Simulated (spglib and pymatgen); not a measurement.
A powder of Zr3Ga2 is tetragonal.

Simulated powder pattern, Co Kα, λ = 1.79026 Å (kinematic, ideal powder, no thermal factors, no anomalous dispersion; the 18 strongest lines at most, above 1 %, up to 2θ = 90°):

| 2θ (°) | I/Imax (%) |
|---|---|
| 34.55 | 4.7 |
| 40.18 | 47 |
| 40.39 | 14 |
| 42.76 | 100 |
| 45.41 | 46 |
| 52.22 | 9.3 |
| 54.18 | 6.3 |
| 57.80 | 17 |
| 60.27 | 4.3 |
| 60.43 | 9.0 |
| 67.87 | 11 |
| 69.70 | 9.0 |
| 72.87 | 4.9 |
| 76.42 | 20 |
| 81.63 | 5.2 |
| 83.77 | 15 |
| 88.49 | 6.6 |
| 88.90 | 9.2 |

**Question.** What lattice and cell parameters give these lines?

**Answer.** Centring P, a = b = 7.3337 Å, c = 3.7042 Å, α = β = γ = 90.00°. Lines: 34.55° (111), 40.18° (201), 40.39° (220), 42.76° (211), 45.41° (310), 52.22° (320), 54.18° (311), 57.80° (002), 60.27° (321), 60.43° (410), 67.87° (411), 69.70° (331), 72.87° (222), 76.42° (312), 81.63° (322), 83.77° (511), 88.49° (412), 88.90° (521). The structure behind the pattern has space group P4/mbm (No. 127); the lines alone need not fix it.

Coordinates from mp-30684 of the Materials Project (computed, not measured). (spglib and pymatgen; tolerance 0.01 Å.)
